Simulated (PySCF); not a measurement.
Gas-phase reaction: HSiNH2 + 2 H ⇌ H3SiNH2

Method: PySCF energies plus ideal-gas RRHO corrections (1 bar). † marks an energy on the PBE0/def2-TZVP geometry and frequencies; other levels use their own. MP2 freezes the core. 6-31G* has spherical d functions here. Open shells (unrestricted): H (multiplicity 2); the rest are closed-shell singlets. B3LYP is the form with VWN-RPA correlation. HSiNH2, H3SiNH2: computed as isolated molecules; such fragments, hydroxides, amides, oligomers or adducts are transient or little studied in the gas. MP2 isn't extrapolated to the basis-set limit; its ΔH°(298 K) is -550.9 kJ in def2-SVP and -578.3 kJ in def2-TZVPP. The harmonic model lacks anharmonicity and excited electronic states, which grow with temperature; levels with a mode under 35 cm⁻¹ are left out. Internal rotation in HSiNH2, H3SiNH2 is treated as a harmonic vibration of one conformer, which makes the entropy rough.

| level | ΔE electronic, kJ | ΔH°(298 K), kJ | ΔS°(298 K), J/K | ΔG°(1800 K), kJ |
|---|---|---|---|---|
| B3LYP/6-31G* | -613 | -578 | -212 | -170 |
| BLYP/def2-TZVP† | -600 | -566 | -210 | -163 |
| M06-2X/def2-TZVP† | -618 | -583 | -210 | -180 |
| MP2/def2-SVP† | -585 | -551 | -210 | -148 |
| PBE/def2-SVP | -588 | -555 | -212 | -149 |
| PBE/def2-TZVP† | -597 | -563 | -210 | -160 |
| PBE0/def2-SVP† | -604 | -570 | -210 | -167 |
| r2SCAN/def2-TZVP† | -629 | -595 | -210 | -192 |
| LDA/def2-TZVP† | -657 | -622 | -210 | -219 |
ΔH° is lowest at LDA/def2-TZVP† and highest at MP2/def2-SVP†. No reference value is set beside these.
